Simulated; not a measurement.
# A self-consistent single point of MoS₂ (R3m, 3 atoms in the cell) with the unnamed code

Method: PBE, PAW files (plane waves; the unnamed code).

This input was run:

Input for the unnamed code:
```yaml
crystal:
  lattice:
    - [1.62654000, 0.93908300, 6.62211300]
    - [-1.62654000, 0.93908300, 6.62211300]
    - [0.00000000, -1.87816700, 6.62211300]
  atoms:
    - { symbol: Mo, position: [0.99978000, 0.99978000, 0.99978000] }
    - { symbol: S, position: [0.41293700, 0.41293700, 0.41293700] }
    - { symbol: S, position: [0.25330300, 0.25330300, 0.25330300] }
basis:
  ecutwfc: 30.9 Ry
kpoints:
  mp_grid: { grid: [6, 6, 6] }
hamiltonian:
  xc: pbe
  pseudopotentials: { paw: { folder: ./paw }, kind: paw }
scf:
  occupations: { method: fixed }
output:
  forces: true
  eigenvalues: true
  stress: true
```

Output, abridged:

```
WARN dft: RAYON_NUM_THREADS=1 ignored (pool sized by the plan → 1); use --threads N
basis.fft_grid_basis auto: the FFT boxes are laid along the combinations [[1, 0, -1], [0, 1, -1], [0, 0, 1]] of the cell's own vectors, 3.253, 3.253 and 6.883 …
Pseudopotentials: kind: paw
Pseudopotential: Mo, paw, valence charge 14
Pseudopotential: S, paw, valence charge 6
Crystal: 3 atoms, lattice volume = 60.690 Å³
Basis set: ecut = 420.4159175005146 eV, 1205 PW (Γ), FFT grids on a1−a3, a2−a3, a3, exchange–correlation on 48×48×96 points (8 copies of the dense FFT grid, shifted against one another)
Bands: 17, of which v1, the nominal top of the filled ones, is band 13 counted from 1 (12 counted from 0)
Symmetry: 6 space group operations
Space group: R3m (ITA 160), of the structure as read, at distance tolerance 3.9e-5 Å
k-points: 32 of 216 (time reversal used)
Initial density: superposition of atomic densities (chi_scale 0.1, normalization cell, long waves kept (reshape's long-wave potential 0.10 eV rms))
Initial wavefunctions: pseudopotential atomic-orbital guess
Eigensolver: davidson
Functional: x = pbe(κ = 0.804, μ = 0.2195149727645171), c = pbe(β = 0.06672455060314922)
SCF iter   1: F=—  HF=-6763.551402 eV  |F-HF|=—  |Δ(HF+E_count)|=         —  Δρ=5.97e-2  dr2=2.82e0  ethr=3.10e-3  ⟨swp⟩=5.3  Hψ=2676  notcnv=0  defer=43
all-band conjugate gradients solve this SCF's bands
preconditioner: auto → none
SCF iter   2: F=—  HF=-6763.301349 eV  |F-HF|=—  |Δ(HF+E_count)|=   2.50e-1  Δρ=5.33e-2  dr2=4.06e0  ethr=3.10e-3  ⟨swp⟩=3.0  Hψ=1416  notcnv=0  defer=56
SCF iter   3: F=—  HF=-6763.003543 eV  |F-HF|=—  |Δ(HF+E_count)|=   2.98e-1  Δρ=3.32e-2  dr2=1.68e0  ethr=3.10e-3  ⟨swp⟩=3.6  Hψ=1296  notcnv=0  defer=38
SCF iter   4: F=—  HF=-6762.803315 eV  |F-HF|=—  |Δ(HF+E_count)|=   2.00e-1  Δρ=1.55e-2  dr2=2.50e-1  ethr=3.10e-3  ⟨swp⟩=2.0  Hψ=875  notcnv=0  defer=53
SCF iter   5: F=—  HF=-6762.771046 eV  |F-HF|=—  |Δ(HF+E_count)|=   3.23e-2  Δρ=1.64e-3  dr2=8.68e-4  ethr=9.62e-4  ⟨swp⟩=2.0  Hψ=645  notcnv=0  defer=59
SCF iter   6: F=—  HF=-6762.771379 eV  |F-HF|=—  |Δ(HF+E_count)|=   3.33e-4  Δρ=3.44e-4  dr2=8.53e-5  ethr=3.34e-6  ⟨swp⟩=3.9  Hψ=1359  notcnv=0  defer=64
SCF iter   7: F=—  HF=-6762.771394 eV  |F-HF|=—  |Δ(HF+E_count)|=   1.50e-5  Δρ=2.81e-4  dr2=1.99e-4  ethr=3.28e-7  ⟨swp⟩=2.0  Hψ=800  notcnv=0  defer=59
SCF iter   8: F=—  HF=-6762.771359 eV  |F-HF|=—  |Δ(HF+E_count)|=   3.51e-5  Δρ=4.04e-5  dr2=7.05e-7  ethr=3.28e-7  ⟨swp⟩=2.0  Hψ=742  notcnv=0  defer=59
SCF iter   9: F=—  HF=-6762.771359 eV  |F-HF|=—  |Δ(HF+E_count)|=   1.57e-7  Δρ=1.21e-5  dr2=2.21e-7  ethr=3.85e-10  ⟨swp⟩=9.5  Hψ=3464  notcnv=0
SCF iter  10: F=-6762.771359 eV  HF=-6762.771359 eV  |F-HF|=1.84e-9  |Δ(HF+E_count)|=   2.55e-8  Δρ=2.14e-6  dr2=3.20e-9  ethr=3.85e-10  ⟨swp⟩=5.1  Hψ=2010  notcnv=0
SCF 1 converged in 10 iterations: F = -6762.771359 eV  dr2 = 3.20e-9
SCF converged after 10 iterations
Free energy (F): -6762.771359 eV
Harris-Foulkes:  -6762.771359 eV  (|F-HF|=1.84e-9)
Internal energy: -6762.771359 eV  (E = F + TS)
E sigma→0 (E₀):  -6762.771359 eV
Fermi energy:    8.837674 eV
--- Per-component energies (eV) ---
  E_band       = -202.224821
  E_kinetic    = 628.521458
  E_local      = -2240.899028  (includes V_loc(G=0)·N_el)
  E_nonlocal   = 216.586221
  E_hartree    = 877.235906
  E_xc         = -352.335441
  E_vxc        = -382.884943  (∫ρ·V_xc dr)
  E_paw        = -4428.233422  (= ΣΔE_a)
  E_vpaw       = -178.019721  (= ΣTr[D̂ρ^β])
  E_aug_tail   = 0.000050  (compensation charges beyond the density's cutoff)
  E_ewald      = -1463.647102
  E_smearing   = -0.000000  (= −TS)
  E_closure    = 0.000000  (closes the sum)
  Σ components = -6762.771359   (vs F -6762.771359, Δ=0.00e0)
--- Forces (eV/Å), atoms counted from 1 ---
  atom   1  Mo     0.00000000     0.00000000    -0.00041730
  atom   2  S      0.00000000     0.00000002    -0.79159318
  atom   3  S      0.00000000    -0.00000002     0.79198422
  max |Σ_I F_I| component: 2.63e-5 eV/Å
--- Stress (GPa, compression-positive) ---
       -6.708886       0.000000      -0.000000
        0.000000      -6.708886      -0.000000
       -0.000000      -0.000000      -6.033682
  P = ⅓ Tr σ = -6.4838 GPa (-64.838 kbar)
  The stress holds the Pulay correction. Without it, at fixed plane waves, as pw.x and ABINIT print it: P = -6.5064 GPa
--- Band table (eV; the first three rows and the last of 32) ---
  k-point 0: bands = ["-52.5981", "-26.6798", "-26.5331", "-26.5331", "-5.4679", "-4.1363", "2.7557", "5.8840", "5.8840", "6.8879", "6.8879", "7.4893", "8.1098", "10.9057", "10.9057", "11.1488", "11.1488"]
  k-point 1: bands = ["-52.5913", "-26.6658", "-26.6065", "-26.5501", "-5.1101", "-3.9987", "3.1679", "5.1524", "5.8294", "6.2485", "6.3822", "7.6472", "7.9998", "10.3737", "10.8155", "10.8956", "11.4274"]
  k-point 2: bands = ["-52.5777", "-26.7506", "-26.6376", "-26.5838", "-4.2810", "-3.6853", "3.3498", "4.4144", "4.5884", "5.6411", "6.9990", "7.0097", "7.4543", "10.3965", "10.4251", "11.7520", "12.0682"]
  k-point 31: bands = ["-52.5981", "-26.6798", "-26.5331", "-26.5331", "-5.3526", "-4.3257", "3.3366", "5.8773", "5.8773", "6.0464", "6.9006", "6.9006", "8.8377", "10.9468", "10.9468", "11.0924", "11.0924"]
```

The run converged in 10 iterations.

The starting cell comes from a database of computed structures (which also holds hypothetical and non-ambient phases and stackings), without a prior relaxation at this level. Its lattice was rescaled by a random factor within 2.5 % of one. With a pressure of about -6 GPa the cell is away from its equilibrium volume at this level. The unnamed code's pressure includes its estimate of the finite-basis (Pulay) stress.
